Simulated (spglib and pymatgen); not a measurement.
Data:

```xyz
34
Lattice="7.2364 0.0000 0.0000 0.0000 6.9940 0.0000 -4.1243 0.0000 7.4844" Properties=species:S:1:pos:R:3 pbc="T T T"
Zn    -2.0622     3.4970     3.7422
Zn     0.0000     0.0000     0.0000
H      1.9700     2.3654     6.8609
H      1.1421     4.6286     0.6234
H     -0.9201     5.8623     4.3656
H      4.0322     1.1316     3.1187
H      0.5737     3.6536     5.5182
H      2.5384     3.3403     1.9661
H      0.4762     0.1567     5.7083
H      2.6359     6.8373     1.7760
H     -0.7447     5.5098     2.8156
H      3.8568     1.4841     4.6688
H      5.9189     2.0129     0.9266
H     -2.8069     4.9811     6.5578
Se     0.8007     1.8954     2.8096
Se     2.3114     5.0986     4.6747
Se     4.3736     5.3924     0.9326
Se    -1.2615     1.6016     6.5518
O      2.0716     6.4561     5.6851
O      1.0405     0.5378     1.7992
O     -1.0217     2.9591     5.5414
O      4.1337     4.0348     1.9429
O      1.7253     1.6352     7.4836
O      1.3868     5.3588     0.0007
O     -0.6754     5.1322     3.7429
O      3.7874     1.8618     3.7414
O      1.5567     3.7718     5.6964
O      1.5554     3.2221     1.7880
O     -0.5068     0.2749     5.5302
O      3.6188     6.7191     1.9542
O     -0.8127     2.3325     2.4990
O      3.9247     4.6615     4.9853
O      5.9869     5.8295     1.2432
O     -2.8748     1.1645     6.2412
```

### Question
Reduce this cell to its standard setting and name the space group.

### Answer
Monoclinic, point group 2/m, Pearson symbol mP34; the primitive cell holds 34 atoms. Sites, in one of the equivalent choices of origin:

Space group P2₁/c (No. 14); a = 7.2364 Å, b = 6.9940 Å, c = 8.5455 Å, α = γ = 90.00°, β = 118.86°

| atom | site | symmetry | x | y | z |
|---|---|---|---|---|---|
| Zn | 2a | -1 | 0.0000 | 0.0000 | 0.0000 |
| H | 4e | 1 | 0.2053 | 0.6618 | 0.0833 |
| H | 4e | 1 | 0.5005 | 0.4776 | 0.2627 |
| H | 4e | 1 | 0.1115 | 0.7878 | 0.3762 |
| Se | 4e | 1 | 0.3246 | 0.2710 | 0.3754 |
| O | 4e | 1 | 0.2808 | 0.0769 | 0.2404 |
| O | 4e | 1 | 0.1917 | 0.7662 | 0.0001 |
| O | 4e | 1 | 0.3511 | 0.4607 | 0.2389 |
| O | 4e | 1 | 0.0780 | 0.3335 | 0.3339 |

The structure is the DFT-relaxed one (GGA, GGA+U or r2SCAN) of Materials Project entry mp-766515. (spglib and pymatgen; tolerance 0.01 Å.)
